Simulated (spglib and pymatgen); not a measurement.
**KBaY(BO₃)₂: one structure**

```
CELL_PARAMETERS angstrom
      2.73699     1.58020     6.05697
     -2.73699     1.58020     6.05697
      0.00000    -3.16040     6.05697
ATOMIC_POSITIONS crystal
  K  0.21975 0.21975 0.21975
  Ba 0.79232 0.79232 0.79232
  Y  0.99797 0.99797 0.99797
  B  0.58675 0.58675 0.58675
  B  0.41020 0.41020 0.41020
  O  0.29298 0.73409 0.73409
  O  0.73409 0.73409 0.29298
  O  0.73409 0.29298 0.73409
  O  0.70392 0.26417 0.26417
  O  0.26417 0.26417 0.70392
  O  0.26417 0.70392 0.26417
```

Q: Give the reciprocal lattice vectors (with 2π) and the volume of the Brillouin zone.

A: rows in 1/Å:
```
 1.1478   0.6627   0.3458
-1.1478   0.6627   0.3458
 0.0000  -1.3254   0.3458
```

Zone volume 1.578 Å⁻³.

Q: Reduce the Γ-centred 10×10×10 Monkhorst–Pack mesh by symmetry and time reversal: how many points are left?

A: 116 of 1000.

Structure: Materials Project mp-1223458, relaxed with DFT. Analysis: spglib and pymatgen, 0.01 Å.
